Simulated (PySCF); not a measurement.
Gas-phase reaction: CH2CF2 + 6 CH3F = 2 C4H10 (isobutane) + 4 F2

Method: PySCF energies plus ideal-gas RRHO corrections (1 bar). † marks an energy on the PBE0/def2-TZVP geometry and frequencies; other levels use their own. 6-31G* has spherical d functions here. All species are closed-shell singlets.

BLYP/def2-TZVP† gives ΔH°(298 K) = 1494 kJ.

Problem. What do PBE/def2-TZVP†, HF/6-31G*, HF/def2-TZVP† give?

Solution. PBE/def2-TZVP†: 1438 kJ; HF/6-31G*: 1687 kJ; HF/def2-TZVP†: 1793 kJ. For scale, ΔH°(298 K) is 1494 kJ at this level, 1509 kJ at ωB97M-V/def2-TZVP†, and runs from 1269 to 1793 kJ over the 18 levels computed.
